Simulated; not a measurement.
# Band edges and screening of 2H-MoX₂ layers

How do lattice constant, gap, band edges against the vacuum and out-of-plane screening change with the anion?

Set-up. Plane waves with PAW datasets (the program's set soft_2), PBE with D3(BJ) or D4 dispersion as listed, spin-polarised where a moment is listed. Cell and atoms are relaxed, then single points with 18 Å of vacuum and a dipole correction give the bands along the symmetry path and the vacuum levels; the slope of the dipole p over the fields up to 0.1 V/Å along the normal (atoms held, so electronic screening alone; stronger fields, where run, are left out of the fit) is quoted as p/(ε₀AE), the thickness of a perfect conductor with the same dipole.

The runs side by side:

| layer | upper / lower face | dispersion | moment (μB a cell) | a (Å) | gap (eV) | ionisation energy (eV) | affinity (eV) | work function (eV) | vacuum step (eV) | outer atoms apart (Å) | equivalent conductor (Å) |
| --- | --- | --- | --- | --- | --- | --- | --- | --- | --- | --- | --- |
| 2H-MoOS | O / S | D3 | - | 2.98 | 1.20 | 6.74 | 5.54 | - | +1.80 | 2.78 | 4.30 |
| 2H-MoOSe | O / Se | D3 | - | 3.05 | 0.89 | 6.48 | 5.59 | - | +2.35 | 2.89 | 4.56 |
| 2H-MoS2 | S / S | D3 | - | 3.15 | 1.78 | 5.92 | 4.14 | - | 0.00 | 3.13 | 5.11 |
| 2H-MoSSe | S / Se | D3 | - | 3.22 | 1.67 | 6.00 | 4.33 | - | +0.77 | 3.24 | 5.36 |
| 2H-MoSTe | S / Te | D3 | - | 3.33 | 1.15 | 5.91 | 4.76 | - | +1.49 | 3.39 | 5.73 |
| 2H-MoTe2 | Te / Te | D4 | - | 3.50 | 1.19 | 4.83 | 3.64 | - | 0.00 | 3.63 | 6.33 |

What this shows: The rows are sorted by lattice constant, from 2.98 Å (2H-MoOS) to 3.50 Å (2H-MoTe2). All of the 6 layers have a gap over 0.05 eV, from 0.89 eV (2H-MoOSe) to 1.78 eV (2H-MoS2). The equivalent conductor thickness less the distance between the outer atoms runs from +1.5 to +2.7 Å. The gap shows no steady trend with the lattice constant. Ionisation energies on the upper face run from 4.83 eV (2H-MoTe2) to 6.74 eV (2H-MoOS). Layers without a mirror or inversion between their faces carry a dipole and a step between the vacuum levels, largest in 2H-MoOSe, 2.35 eV.

**Limits.** PBE gaps usually lie under quasiparticle gaps, and spin-orbit coupling and excitons are left out. The layers are built from prototypes, and no phonons were run to test their stability; OH-capped layers and open-shell layers run without spin are not listed. In the rows with elements from Sb on, spin-orbit coupling can change gaps by tenths of an eV. Edges and work functions are for the upper face; the vacuum step is the upper vacuum level less the lower. D3 and D4 rows are mixed, which blurs small differences in the lattice constant. The table is a selection: not every member that was run is listed.

Measured cost of this study's runs, whether or not they are used above (3 atoms, cutoff 420 eV), on shared hosts:

| run | level | formula | k-mesh | hardware | runs | wall time |
| --- | --- | --- | --- | --- | --- | --- |
| cell relaxation | PBE-D3(BJ) | MoSO | 12×12×1 | 2 threads of Arm Neoverse V1 | 1 | 41 s |
| SCF, bands and DOS | PBE-D3(BJ) | MoSO | 18×18×1 | 2 threads of Arm Neoverse V1 | 1 | 14 s |
| SCF and bands | PBE-D3(BJ) | MoSO | 18×18×1 | 2 threads of Arm Neoverse V1 | 2 | 14 s each |
| cell relaxation | PBE-D3(BJ) | MoSeO; MoS2 | 12×12×1 | 2 threads of Arm Neoverse N1 | 2 | 53 s to 2.7 min each |
| SCF, bands and DOS | PBE-D3(BJ) | MoSeO; MoS2 | 18×18×1 | 2 threads of Arm Neoverse N1 | 4 | 32 to 64 s each |
| SCF and bands | PBE-D3(BJ) | MoSeO; MoS2 | 18×18×1 | 2 threads of Arm Neoverse N1 | 8 | 20 to 51 s each |
| SCF and bands | PBE, spin-orbit | MoSeO; MoS2 | 12×12×1 | 2 threads of Arm Neoverse N1 | 4 | 61 s to 2.1 min each |
| cell relaxation | PBE-D3(BJ) | MoSeS | 12×12×1 | 2 threads of Intel Xeon 6975P-C (Granite Rapids) | 1 | 27 s |
| SCF, bands and DOS | PBE-D3(BJ) | MoSeS | 18×18×1 | 2 threads of Intel Xeon 6975P-C (Granite Rapids) | 2 | 17 s each |
| SCF and bands | PBE-D3(BJ) | MoSeS | 18×18×1 | 2 threads of Intel Xeon 6975P-C (Granite Rapids) | 3 | 8.1 to 8.8 s each |
| SCF and bands | PBE, spin-orbit | MoSeS | 12×12×1 | 2 threads of Intel Xeon 6975P-C (Granite Rapids) | 2 | 27 s each |
| cell relaxation | PBE-D3(BJ) | TeMoS | 12×12×1 | 2 threads of Arm Neoverse V2 | 1 | 47 s |
| SCF, bands and DOS | PBE-D3(BJ) | TeMoS | 18×18×1 | 2 threads of Arm Neoverse V2 | 1 | 14 s |
| SCF and bands | PBE-D3(BJ) | TeMoS | 18×18×1 | 2 threads of Arm Neoverse V2 | 2 | 14 to 15 s each |
| cell relaxation | PBE-D4 | Te2Mo | 12×12×1 | 2 threads of Arm Neoverse N1 | 1 | 96 s |
| SCF, bands and DOS | PBE-D4 | Te2Mo | 18×18×1 | 2 threads of Arm Neoverse N1 | 2 | 50 to 56 s each |
| SCF and bands | PBE-D4 | Te2Mo | 18×18×1 | 2 threads of Arm Neoverse N1 | 4 | 38 to 41 s each |
